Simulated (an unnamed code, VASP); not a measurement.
**Hf2SeS3 (1T-HfSSe under 1T-HfS2, AA') in two plane-wave programs**

Wanted: the spread between two codes on one cell, functional and k mesh. Of the first pair: The structure shown is the start of the unnamed-code relaxation below; VASP solves that cell, so the two are compared at the walk's first step.

Calculated with the unnamed code; plane waves, with VASP 6.6.1 beside it; PBE with D3(BJ).

### 1. The structure

The cell holds 6 atoms: 1 Se, 2 Hf and 3 S. Cell: a = 3.670 Å, b = 3.670 Å, c = 42.949 Å, α = 90.0°, β = 90.0°, γ = 120.0°. Vacuum lies along c. The height across the vacuum is the one that the program set for its solve, not the one typed.

### 2. The unnamed code: relaxation, PBE with D3(BJ)

The unnamed code runs on its default PAW (the set named soft_2) files.

The two programs are compared at the cell with which this relaxation starts, whose forces are those of its first step.

The input, input.yaml:

```yaml
crystal:
  lattice:
    - [3.67, 0.0, 0.0]
    - [-1.835, 3.1783132319, 0.0]
    - [0.0, 0.0, 27.5742807659]
  atoms:
    - { symbol: Se, position: [0.6666666667, 0.3333333333, 0.3263911061] }
    - { symbol: Hf, position: [0.0, 0.0, 0.3917568268] }
    - { symbol: S, position: [0.3333333333, 0.6666666667, 0.4483207261] }
    - { symbol: S, position: [0.6666666667, 0.3333333333, 0.5571177615] }
    - { symbol: Hf, position: [0.3333333333, 0.6666666667, 0.6153633277] }
    - { symbol: S, position: [0.0, 0.0, 0.6736088939] }
  periodic: [true, true, false]
kpoints:
  mp_grid: { grid: [12, 12, 1] }
hamiltonian:
  xc: pbe
  dispersion: d3bj
scf:
  occupations: { method: fermi_dirac, width: 0.05 }
  convergence: { dr2_threshold: 1.0e-09 }
relax:
  f_tol: 0.004
  max_steps: 90
  cell: {}
output:
  write_potential: true
  write_density: true
  volumetric_format: npy
```

Run with:

```console
dft run input.yaml --threads 4 --pin off --max-ram 6144MiB --backend cpu --events-out ev --progress --plain --runs-dir out
```

Numbers of over 12 decimals in the logs are rounded to 6 here.

What it wrote:

```text
Warning: crystal.periodic: the lattice vector that does not repeat stood 0.000° off the slab's normal, 27.574 Å along it as the deck builds it. The run solves the slab on a vector along the normal, 42.949 Å long, with every atom where it was (on the deck's vector they left 18.00 Å outside them, and the widest stretch free of ions among them is 3.00 Å). A fractional position that the run reports is one of the run's ce [...]
Warning: relax.cell: scf.convergence.dr2_threshold = 1e-9 eV is looser than the 1.56595624661e-10 eV advised for a relaxation that steers and ends on the stress (1e-10 eV for each atom of the cell: 6, times the square of relax.cell.stress_2d_tol = 0.05 N/m over 19.6 Å (the atoms' height at the walk's start and 5 Å past either face), 2.554e-2 GPa, over a crystal's default 0.05). What an SCF threshold leaves in a stress goes as its square root, and in the free energy as the threshold itself, and one threshold admits the most on a small cell: [figures from the program's tests cut] Set scf.convergence.dr2_threshold to 1.56595624661e-10 eV or tighter. [rest of the remark cut]
crystal.periodic: the lattice vector that does not repeat stood 0.000° off the slab's normal, 27.574 Å along it as the deck builds it. The run solves the slab on a vector along the normal, 42.949 Å long, with every atom where it was (on the deck's vector they left 18.00 Å outside them, and the widest stretch free of ions among them is 3.00 Å). A fractional position that the run reports is one of the run's cell, which [...]
Engine: dft, x86_64-unknown-linux-gnu
Pseudopotentials: kind: paw
Pseudopotential: Se, paw, valence charge 16, recommended cutoff 420 eV (normal), Se.paw
Pseudopotential: Hf, paw, valence charge 26, recommended cutoff 420 eV (normal), Hf.paw
Pseudopotential: S, paw, valence charge 6, recommended cutoff 420 eV (normal), S.paw
Functional definition: PBE
  parameter kappa = 0.804
  parameter beta = 0.066725
  exchange = pbe_x(kappa = kappa, mu = beta*pi^2/3)
  correlation = pbe_c(beta = beta)
[...]
Crystal: 6 atoms, lattice volume = 493.224 Å³
iter 1 solved again at ethr=4.75e-8 eV; its pass at ethr=3.10e-3 eV (dr2=4.08e-5 eV) is discarded
SCF iter   1: F=—  HF=-39628.718149 eV  |F-HF|=—  |Δ(HF+E_count)|=         —  Δρ=1.17e-4  dr2=4.25e-5  ethr=4.75e-8  ⟨swp⟩=3.9  Hψ=4762  notcnv=0
preconditioner: auto → Resta (q_TF=auto, 2.039 Å⁻¹)  ε∞=2.2  [insulator: Δε(μ)=0.513 eV  Ē_g=11.905 eV  σ=0.050 eV  W_gap=0.99  n_scr=56 (ndim 8)  ℏωp=13.0 eV  f_vac=0.715  D(μ)=0.01/eV (n_scr^D=0)  ε∞_Penn≈2.2  vacuum switching on, ρ_ref=1.0e-2 e/Å³]
SCF iter   2: F=—  HF=-39628.718189 eV  |F-HF|=—  |Δ(HF+E_count)|=   4.07e-5  Δρ=6.13e-5  dr2=1.10e-5  ethr=4.75e-8  ⟨swp⟩=2.5  Hψ=1724  notcnv=0
SCF iter   3: F=—  HF=-39628.718196 eV  |F-HF|=—  |Δ(HF+E_count)|=   6.49e-6  Δρ=2.45e-5  dr2=2.41e-5  ethr=1.28e-8  ⟨swp⟩=3.1  Hψ=1848  notcnv=0
SCF iter   4: F=—  HF=-39628.718187 eV  |F-HF|=—  |Δ(HF+E_count)|=   8.64e-6  Δρ=8.28e-6  dr2=1.02e-6  ethr=1.28e-8  ⟨swp⟩=3.0  Hψ=1479  notcnv=0
SCF iter   5: F=—  HF=-39628.718347 eV  |F-HF|=—  |Δ(HF+E_count)|=   1.60e-4  Δρ=3.51e-6  dr2=1.06e-7  ethr=1.18e-9  ⟨swp⟩=3.3  Hψ=1904  notcnv=0
SCF iter   6: F=—  HF=-39628.718347 eV  |F-HF|=—  |Δ(HF+E_count)|=   4.16e-9  Δρ=1.78e-6  dr2=1.69e-8  ethr=1.23e-10  ⟨swp⟩=2.9  Hψ=1814  notcnv=0
SCF iter   7: F=—  HF=-39628.718347 eV  |F-HF|=—  |Δ(HF+E_count)|=   5.81e-9  Δρ=8.88e-7  dr2=9.31e-9  ethr=1.97e-11  ⟨swp⟩=3.1  Hψ=1940  notcnv=0
SCF iter   8: F=—  HF=-39628.718347 eV  |F-HF|=—  |Δ(HF+E_count)|=  3.78e-10  Δρ=4.41e-7  dr2=2.00e-9  ethr=1.08e-11  ⟨swp⟩=2.6  Hψ=1591  notcnv=0
SCF iter   9: F=-39628.718347 eV  HF=-39628.718347 eV  |F-HF|=8.73e-11  |Δ(HF+E_count)|=  6.18e-10  Δρ=1.31e-7  dr2=1.38e-10  ethr=1.16e-12  ⟨swp⟩=11.2  Hψ=7360  notcnv=0
SCF 6 converged in 9 iterations: F = -39628.718347 eV  dr2 = 1.38e-10
relax step   6: F+E_penalty+E_count = -39628.71834711 eV  Δ(F+E_penalty+E_count) = -1.372e-5 eV  max|allowed force component| = 3.756e-3 eV/Å  Δτ_max = 0.0030 Å  P = -0.003 N/m  Ω = 493.224 Å³  energy of the carried Pulay correction = +2.651e-4 eV  fix = [c, alpha, beta]  reactions: c -0.000 N/m  (9 SCF iters, accepted)
Initial wavefunctions: pseudopotential atomic-orbital guess (no wavefunctions were taken with the density)
iter 1 solved again at ethr=1.11e-7 eV; its pass at ethr=3.10e-3 eV (dr2=9.54e-5 eV) is discarded
SCF iter   1: F=—  HF=-39628.717835 eV  |F-HF|=—  |Δ(HF+E_count)|=         —  Δρ=7.90e-6  dr2=5.30e-8  ethr=1.11e-7  ⟨swp⟩=6.3  Hψ=10797  notcnv=0
preconditioner: auto → Resta (q_TF=auto, 2.039 Å⁻¹)  ε∞=2.2  [insulator: Δε(μ)=0.514 eV  Ē_g=11.904 eV  σ=0.050 eV  W_gap=0.99  n_scr=56 (ndim 8)  ℏωp=13.0 eV  f_vac=0.715  D(μ)=0.01/eV (n_scr^D=0)  ε∞_Penn≈2.2  vacuum switching on, ρ_ref=1.0e-2 e/Å³]
SCF iter   2: F=—  HF=-39628.718035 eV  |F-HF|=—  |Δ(HF+E_count)|=   2.00e-4  Δρ=5.04e-6  dr2=5.36e-8  ethr=6.16e-11  ⟨swp⟩=4.8  Hψ=3535  notcnv=0
SCF iter   3: F=—  HF=-39628.718035 eV  |F-HF|=—  |Δ(HF+E_count)|=   1.06e-9  Δρ=2.51e-6  dr2=9.91e-9  ethr=6.16e-11  ⟨swp⟩=2.3  Hψ=1839  notcnv=0
SCF iter   4: F=—  HF=-39628.718035 eV  |F-HF|=—  |Δ(HF+E_count)|=   9.44e-9  Δρ=1.16e-6  dr2=1.41e-8  ethr=1.15e-11  ⟨swp⟩=3.2  Hψ=2160  notcnv=0
SCF iter   5: F=-39628.718035 eV  HF=-39628.718035 eV  |F-HF|=5.68e-10  |Δ(HF+E_count)|=  1.75e-10  Δρ=4.18e-7  dr2=9.60e-10  ethr=1.16e-12  ⟨swp⟩=15.3  Hψ=9006  notcnv=0
SCF 7 converged in 5 iterations: F = -39628.718035 eV  dr2 = 9.60e-10
relax step   7: F+E_penalty+E_count = -39628.71803496 eV  Δ(F+E_penalty+E_count) = +3.121e-4 eV  max|allowed force component| = 3.800e-3 eV/Å  Δτ_max = 0.0000 Å  P = +0.001 N/m  Ω = 493.224 Å³  fix = [c, alpha, beta]  reactions: c +0.000 N/m  stress off target by 9.64e-4 N/m on what of the cell is left free  SCF on the basis re-selected at this cell (its energy is not comparable with the rows above)  (5 SCF iters)
basis re-selected at this cell: Δ(F+E_penalty+E_count) = +3.121e-4 eV, ΔP = +0.003 N/m vs the last step (what re-selecting the basis moved, of the pressure what is left beyond the Pulay correction that the steps carried, after the strain that the cell walked since its last selection, with what the two solves' SCF thresholds leave and, on support functions, any second-order correction that the steps lacked; it is no m [...]
SCF converged after 5 iterations
Free energy (F): -39628.718035 eV
Harris-Foulkes:  -39628.718035 eV  (|F-HF|=5.68e-10)
Internal energy: -39628.717840 eV  (E = F + TS)
E sigma→0 (E₀):  -39628.717937 eV
Entropy (-TS):   -0.000195 eV (-0.033 meV/atom)
Fermi energy:    -5.407584 eV
--- Per-component energies (eV) ---
  E_band       = -2094.875912
  E_kinetic    = 1281.147806
  E_local      = -427146.480059  (includes V_loc(G=0)·N_el)
  E_nonlocal   = -2998.520762
  E_hartree    = 212303.276884
  E_xc         = -995.554814
  E_vxc        = -892.653783  (∫ρ·V_xc dr)
  E_paw        = -17565.334779  (= ΣΔE_a)
  E_vpaw       = 3055.076913  (= ΣTr[D̂ρ^β])
  E_aug_tail   = -0.000585  (compensation charges beyond the density's cutoff)
  E_ewald      = 195494.464880
  E_disp       = -1.716410  (pairwise vdW)
  E_smearing   = -0.000195  (= −TS)
  E_closure    = 0.000000  (closes the sum)
  Σ components = -39628.718035   (vs F -39628.718035, Δ=0.00e0)
--- Forces (eV/Å), atoms counted from 1 ---
  atom   1  Se     0.00000000     0.00000000    -0.00256656
  atom   2  Hf    -0.00000000    -0.00000000     0.00380081
  atom   3  S      0.00000000    -0.00000000    -0.00170189
  atom   4  S     -0.00000000    -0.00000000     0.00134845
  atom   5  Hf     0.00000000    -0.00000000    -0.00181468
  atom   6  S      0.00000000     0.00000000     0.00094126
  max |Σ_I F_I| component: 7.40e-6 eV/Å
--- 2D stress c σ (N/m, compression-positive) ---
        0.000964      -0.000000      -0.000000
       -0.000000       0.000964      -0.000000
       -0.000000      -0.000000       0.000000
  P = ½ c Tr σ = 0.0010 N/m
--- Band table (eV; the first three rows and the last of 19) ---
  k-point 0: bands = ["-68.3209", "-68.0157", "-52.3401", "-52.3401", "-52.3334", "-52.3334", "-52.3311", "-37.0018", "-36.8906", "-36.8906", "-36.6933", "-36.6015", "-36.6015", "-19.2665", "-19.0550", "-18.4588", "-18.2808", "-18.2604", "-18.2604", "-18.2535", "-18.2535", "-18.2399", "-18.2121", "-17.9791", "-17.9566", "-17.9566", "-17.9486", "-17.9486", "-17.9447", "-17.6848", "-17.5265", "-10.7340", "-10.0624", "-9.0390", "-9.0390", "-8.5372", "-8.5372", "-7.5210", "-6.6386", "-6.4182", "-6.4182", "-5.6354", "-5.6354", "-4.3352", "-4.3352", "-4.0605", "-4.0605", "-3.5858", "-3.4765", "-1.0340", "-0.7528", "-0.7186"]
  k-point 1: bands = ["-68.3205", "-68.0153", "-52.3401", "-52.3401", "-52.3334", "-52.3334", "-52.3310", "-36.9993", "-36.9034", "-36.8934", "-36.6907", "-36.6142", "-36.6043", "-19.1912", "-18.9814", "-18.4512", "-18.2801", "-18.2595", "-18.2567", "-18.2538", "-18.2537", "-18.2414", "-18.2011", "-17.9784", "-17.9558", "-17.9537", "-17.9488", "-17.9488", "-17.9461", "-17.6912", "-17.5362", "-10.6419", "-9.9924", "-9.1987", "-8.9969", "-8.7551", "-8.5048", "-7.2766", "-6.9382", "-6.6163", "-6.5702", "-6.2051", "-5.8716", "-4.3071", "-4.0866", "-4.0413", "-3.7796", "-3.4350", "-3.2504", "-1.1634", "-0.9625", "-0.7729"]
  k-point 2: bands = ["-68.3193", "-68.0142", "-52.3401", "-52.3400", "-52.3334", "-52.3333", "-52.3309", "-36.9926", "-36.9381", "-36.9013", "-36.6838", "-36.6485", "-36.6121", "-18.9837", "-18.7796", "-18.4292", "-18.2783", "-18.2571", "-18.2569", "-18.2542", "-18.2453", "-18.2385", "-18.1689", "-17.9764", "-17.9537", "-17.9524", "-17.9506", "-17.9486", "-17.9388", "-17.7105", "-17.5618", "-10.3918", "-9.8439", "-9.4813", "-9.0765", "-8.8935", "-8.4316", "-7.9125", "-7.3886", "-6.9946", "-6.9427", "-6.4268", "-6.2793", "-4.4561", "-4.2478", "-3.5717", "-3.2582", "-3.0887", "-2.8776", "-1.4689", "-1.2119", "-0.8271"]
  k-point 18: bands = ["-68.3140", "-68.0089", "-52.3398", "-52.3398", "-52.3333", "-52.3332", "-52.3304", "-37.0202", "-37.0200", "-36.9603", "-36.7325", "-36.7269", "-36.6497", "-18.3498", "-18.3427", "-18.2697", "-18.2651", "-18.2613", "-18.2613", "-18.2442", "-18.1191", "-18.0270", "-17.9696", "-17.9672", "-17.9569", "-17.9554", "-17.9441", "-17.7062", "-17.6708", "-17.6011", "-17.3956", "-10.1646", "-9.9815", "-9.8594", "-9.7397", "-9.7232", "-9.3169", "-8.4493", "-8.2364", "-8.2297", "-7.9424", "-7.8356", "-7.8159", "-3.6175", "-3.2705", "-2.8508", "-2.7609", "-2.6956", "-2.5377", "-0.5450", "-0.5246", "-0.3852"]
  the weakly bound empty levels are not read free of the cell's end (no_gap_told)
--- Relaxed structure (6 steps of the walk, 6 accepted, 1 SCFs on fresh bases) ---
  F+E_penalty+E_count = -39628.71803496 eV   max|allowed force component| = 3.800e-3 eV/Å   (the final SCF, on the basis selected at the relaxed cell)
  cell:  # Å, volume = 493.2243 Å³
    - [3.641519, -2.1080063482580356e-18, 0]
    - [-1.820760, 3.153648, 0]
    - [0, 0, 42.948562]
  atoms:
    - { symbol: Se, position: [0.666667, 0.333333, 0.217329] }
    - { symbol: Hf, position: [-3.623275567547953e-18, 0, 0.255703] }
    - { symbol: S, position: [0.333333, 0.666667, 0.288602] }
    - { symbol: S, position: [0.666667, 0.333333, 0.357268] }
    - { symbol: Hf, position: [0.333333, 0.666667, 0.390815] }
    - { symbol: S, position: [6.963867846917724e-18, 0, 0.424437] }
```

The job ended after 90 s (4 threads of AMD EPYC 9R45 (Zen 5), shared host).

(Continued in part 2 of 2.)

[Lines on the potential files, build, host, timing and source positions are cut from VASP's logs without a mark.]

[Logs are printed without paths, hosts, clocks, repeated set-up lines and the standing remarks that a program may print on its own settings, such as how far it seeks lower states.]

[Hosts, paths, dates, database ids (printed as entryN), source tags and the programs' standing remarks are cut or masked in the printed files.]

[VASP runs that did not converge can be left out without a line of their own.]
